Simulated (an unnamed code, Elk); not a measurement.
## AlInSe2 (Cm): refractive index against wavelength

The refractive index of AlInSe2 (Cm) along x below the direct gap (2.15 eV on the mesh) is read from one computed spectrum, n = √(Re ε). x, y and z are the Cartesian axes of the input cell.

Cell: a, b, c = 5.711, 5.711, 6.665 Å (primitive vectors), 4 atoms.

Method: Elk 11.2.3 (patched build), PBE, independent particles, k-mesh 9×9×5, Lorentzian half width 0.1 eV.

Launch of the response step: `OMP_NUM_THREADS=4 elk`. The run took 5.7 min, its band step included, on 4 threads of Arm Neoverse V2 (shared host).

| wavelength (nm) | photon energy E (eV) | n |
| --- | --- | --- |
| 3000 | 0.413 | 2.6821 |
| 2000 | 0.620 | 2.6993 |
| 1550 | 0.800 | 2.7209 |
| 1310 | 0.946 | 2.7435 |
| 1064 | 1.165 | 2.7874 |
| 850 | 1.459 | ? |

In the single-oscillator model n² − 1 = E₀E_d/(E₀² − E²), so 1/(n² − 1) = E₀/E_d − E²/(E₀E_d) is linear in E².

Working, on the rows shown:

| x = E² (eV²) | y = 1/(n² − 1) |
| --- | --- |
| 0.170801 | 0.161455 |
| 0.384302 | 0.159078 |
| 0.639837 | 0.15617 |
| 0.895757 | 0.153215 |
| 1.35784 | 0.147719 |

Means: x̄ = 0.68971, ȳ = 0.15553. Σ(x − x̄)(y − ȳ) = -0.009886, Σ(x − x̄)² = 0.8539. Slope = -0.009886 / 0.8539 = -0.01158; intercept = ȳ − slope · x̄ = 0.16351. Turned back into n, the line misses the rows shown by at most 0.0006.

Question: What does the fit predict for the withheld row, and how well does it do?

Answer: At x = 2.1276 the line gives y = 0.13888, that is 2.8636. The run gave 2.8719, so the extrapolation is off by 0.0083, 4 % of the range in the table.

Refitted with all rows, the slope is -0.012 and the intercept 0.16375. These give E₀ = √(intercept/−slope) = 3.69 eV and E_d = E₀/intercept = 22.6 eV; E₀ is 1.7 times the direct gap. The electronic limit at long wavelengths, without lattice vibrations, is n = √(1 + 1/intercept) = 2.666. The structure is a model and need not exist. Excitons are left out and so are local fields; PBE gaps are as a rule too small. The values come from a sum over the points of one k-mesh and carry its error, which grows as the direct gap shrinks. Spin-orbit coupling is left out.
